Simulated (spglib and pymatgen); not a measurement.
Simulated powder pattern, Co Kα, λ = 1.79026 Å (kinematic, ideal powder, no thermal factors, no anomalous dispersion; the 14 strongest lines at most, above 1 %, up to 2θ = 90°):

| 2θ (°) | I/Imax (%) |
|---|---|
| 18.15 | 10 |
| 30.65 | 100 |
| 36.11 | 55 |
| 36.78 | 29 |
| 39.85 | 55 |
| 50.18 | 10 |
| 55.35 | 38 |
| 62.48 | 13 |
| 63.37 | 30 |
| 63.81 | 13 |
| 64.50 | 8.0 |
| 65.82 | 13 |
| 73.09 | 17 |
| 87.13 | 8.6 |

Pick the candidate that matches the pattern.
(A) SiO2, R-3, hexagonal axes (No. 148), a = b = 12.4918 Å, c = 7.1125 Å, α = β = 90.00°, γ = 120.00°
(B) SiO2, I-43m (No. 217), a = b = c = 8.9170 Å, α = β = γ = 90.00°
(C) SnO, Pmn2₁ (No. 31), a = 3.3550 Å, b = 5.6741 Å, c = 4.2220 Å, α = β = γ = 90.00°
(D) Cu3Sn, Fm-3m (No. 225), a = b = c = 6.1661 Å, α = β = γ = 90.00°

C, SnO, Pmn2₁ (No. 31), a = 3.3550 Å, b = 5.6741 Å, c = 4.2220 Å, α = β = γ = 90.00°

Other candidates: SiO2, DFT-relaxed, Materials Project mp-1188220; SiO2, DFT-relaxed, Materials Project mp-559550; Cu3Sn, DFT-relaxed, Materials Project mp-838.

Structure: Materials Project mp-545552, relaxed with DFT. By spglib and pymatgen, symprec 0.01 Å.
